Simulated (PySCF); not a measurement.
The same groups moved round the core (butadiene amino+boryl). Gas-phase values, no solvent. One relaxed conformer stands for each flexible species; it need not be the lowest. Strings in code marks are SMILES.

These are PBE0-D4/def2-TZVP (PySCF 2.14.0) values and carry that method's errors. Delta-SCF ions had no search for a lower state. Excitations are Tamm–Dancoff values on a coarser integration grid. The basis has no diffuse functions, so Rydberg states are missing or too high.

| species | S1–T1 gap (TDA) (eV) | vertical ionisation energy (Delta-SCF) (eV) | HOMO–LUMO gap (eV) |
|---|---|---|---|
| `BC(=C)C(=C)N` | [?] | 8.10 | [?] |
| `C(/N)=C\C(=C)B` | 1.14 | 7.55 | 4.00 |
| `BC(=C)/C=C\N` | 1.04 | 7.60 | 3.93 |
| `C=C/C(B)=C\N` | [?] | 7.91 | [?] |
| `B/C=C(\N)C=C` | 1.84 | 8.37 | 4.53 |
| `B/C=C/C=C/N` | 2.23 | 7.76 | 4.48 |

Question: Some entries are withheld; supply them.

Answer: 
- `BC(=C)C(=C)N`, S1–T1 gap (TDA) (eV): 0.92
- `BC(=C)C(=C)N`, HOMO–LUMO gap (eV): 4.16
- `C=C/C(B)=C\N`, S1–T1 gap (TDA) (eV): 1.73
- `C=C/C(B)=C\N`, HOMO–LUMO gap (eV): 5.12
